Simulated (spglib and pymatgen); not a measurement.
# CeGaRh in Pnma

Space group Pnma (No. 62); a = 7.4241 Å, b = 4.6462 Å, c = 6.9144 Å, α = β = γ = 90.00°

```
atom  site  symmetry       x       y       z
----  ----  --------  ------  ------  ------
Ce      4c       .m.  0.4709  0.2500  0.3240
Ga      4c       .m.  0.1926  0.7500  0.3907
Rh      4c       .m.  0.1519  0.2500  0.5611
```

### Question
Decompose the zone-centre vibrations into irreducible representations and say which are IR or Raman active.

### Answer
Point group mmm, 12 atoms in the primitive cell, 36 modes. Γ = 6Ag + 3B1g + 6B2g + 3B3g + 3Au + 6B1u + 3B2u + 6B3u. Acoustic: B1u + B2u + B3u. IR active: 5B1u + 2B2u + 5B3u. Raman active: 6Ag + 3B1g + 6B2g + 3B3g. Silent: 3Au. (Labels as in phonopy's character tables, standard setting.)

Coordinates from mp-1102417 of the Materials Project (computed, not measured). Worked out with spglib and pymatgen to 0.01 Å.
